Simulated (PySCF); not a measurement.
Gas-phase reaction: BHCl₂ + 2 Cl → BCl₃ + HCl

Computed with PySCF (xtb for GFN2) and rigid-rotor harmonic-oscillator thermochemistry at 1 bar. † marks an energy on the PBE0/def2-TZVP geometry and frequencies; other levels use their own. CCSD(T) freezes the core. Open shells (unrestricted): Cl (multiplicity 2, electronic degeneracy 6); the rest are closed-shell singlets. GFN2 has no spin-polarisation term. Spin-orbit splitting is ignored; it lowers the true energy and changes the entropy of Cl. B3LYP is the form with VWN-RPA correlation. CCSD(T) isn't extrapolated to the basis-set limit; its ΔH°(298 K) is -451.6 kJ in def2-SVP and -474.6 kJ in def2-TZVPP. The harmonic model lacks anharmonicity and excited electronic states, which grow with temperature; levels with a mode under 35 cm⁻¹ are left out.

ΔH° and ΔS° at 298 K: B3LYP/def2-TZVP† -462 kJ, -128 J/K; CCSD(T)/def2-SVP† -452 kJ, -128 J/K; GFN2-xTB -408 kJ, -124 J/K.

Q: With the heat capacities included, give log10 K (1 bar) at 600, 1200, 1800, 2000, 2500 K from B3LYP/def2-TZVP†, CCSD(T)/def2-SVP†, GFN2-xTB.

A: 
```csv
T (K),B3LYP/def2-TZVP†,CCSD(T)/def2-SVP†,GFN2-xTB
600,33.5,32.6,29.0
1200,13.4,12.9,11.3
1800,6.6,6.3,5.3
2000,5.3,5.0,4.1
2500,2.8,2.6,2.0
```
